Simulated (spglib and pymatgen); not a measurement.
# Na₃GdI₆: a form to analyse

```cif
data_Gd2I12Na6
_chemical_formula_sum 'Na6 Gd2 I12'
_space_group_name_H-M_alt 'C2'
_space_group_IT_number 5
_space_group_name_Hall 'C 2y'
_cell_length_a 7.89427
_cell_length_b 13.54199
_cell_length_c 7.82281
_cell_angle_alpha 90.000
_cell_angle_beta 109.916
_cell_angle_gamma 90.000
loop_
_space_group_symop_operation_xyz
  'x, y, z'
  '-x, y, -z'
  'x+1/2, y+1/2, z'
  '-x+1/2, y+1/2, -z'
loop_
_atom_site_label
_atom_site_type_symbol
_atom_site_symmetry_multiplicity
_atom_site_Wyckoff_symbol
_atom_site_fract_x
_atom_site_fract_y
_atom_site_fract_z
_atom_site_occupancy
Na1 Na 2 a 0.00000 0.66723 0.00000 1
Na2 Na 2 b 0.50000 0.67094 0.50000 1
Na3 Na 2 a 0.00000 0.33322 0.00000 1
Gd1 Gd 2 a 0.00000 0.99938 0.00000 1
I1 I 4 c 0.23796 0.00165 0.76103 1
I2 I 4 c 0.24243 0.83956 0.24186 1
I3 I 4 c 0.23931 0.15960 0.24407 1
```

### Question
Treat the ions as point charges Na +1, Gd +3, I -1: what are the Madelung potentials and the lattice sum per formula unit?

### Answer
Ewald energy -62.73 eV per Na3GdI6 (-6052 kJ/mol). Potentials: Na (2a at 0.000, 0.667, 0.000) -7.23 V, Na (2b) -8.35 V, Na (2a at 0.000, 0.333, 0.000) -7.20 V, Gd (2a) -17.85 V, I (4c at 0.238, 0.002, 0.761) 8.27 V, I (4c at 0.242, 0.840, 0.242) 8.10 V, I (4c at 0.239, 0.160, 0.244) 8.19 V (zero of potential: the cell average). This is the point-charge term alone, without repulsion, polarisation or covalency.

The structure is the DFT-relaxed one (GGA, GGA+U or r2SCAN) of Materials Project entry mp-675237. By spglib and pymatgen, symprec 0.01 Å.
